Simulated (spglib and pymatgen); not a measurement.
La₂FeNiO₆: a form to analyse

This cell was written in a non-standard basis with a shifted origin.

```
CELL_PARAMETERS angstrom
      0.00000     5.54964     0.00000
      0.01971     0.00000     7.86646
      5.57549     0.00000     0.00000
ATOMIC_POSITIONS crystal
  Fe 0.30653 0.04314 0.89271
  Fe 0.80653 0.54314 0.39271
  La 0.27796 0.29282 0.39948
  La 0.77796 0.29346 0.88594
  La 0.33510 0.79346 0.38594
  La 0.83510 0.79282 0.89948
  Ni 0.30653 0.54314 0.89271
  Ni 0.80653 0.04314 0.39271
  O  0.81963 0.29619 0.31538
  O  0.53083 0.50105 0.61095
  O  0.08750 0.00162 0.16696
  O  0.02556 0.50162 0.66696
  O  0.52556 0.08466 0.61846
  O  0.08223 0.58523 0.17447
  O  0.58223 0.00105 0.11095
  O  0.79343 0.79009 0.47004
  O  0.03083 0.08523 0.67447
  O  0.29343 0.79619 0.81538
  O  0.58750 0.58466 0.11846
  O  0.31963 0.29009 0.97004
```

Problem. What is the symmetry of this crystal? Give space group, standard cell and sites.

Solution. Monoclinic, point group 2/m, Pearson symbol mP20; the primitive cell holds 20 atoms. Sites, in one of the equivalent choices of origin:

Space group P2₁/c (No. 14); a = 5.5755 Å, b = 5.5496 Å, c = 9.6306 Å, α = 90.00°, β = 125.23°, γ = 90.00°

```tsv
atom	site	symmetry	x	y	z
La	4e	1	0.2435	0.9714	0.2503
Fe	2c	-1	0.0000	0.0000	0.5000
Ni	2b	-1	0.5000	0.5000	0.5000
O	4e	1	0.6757	0.0131	0.2530
O	4e	1	0.8239	0.2243	0.0421
O	4e	1	0.2327	0.2190	0.4585
```

Structure: Materials Project mp-1223335, relaxed with DFT. Analysis: spglib and pymatgen, 0.01 Å.
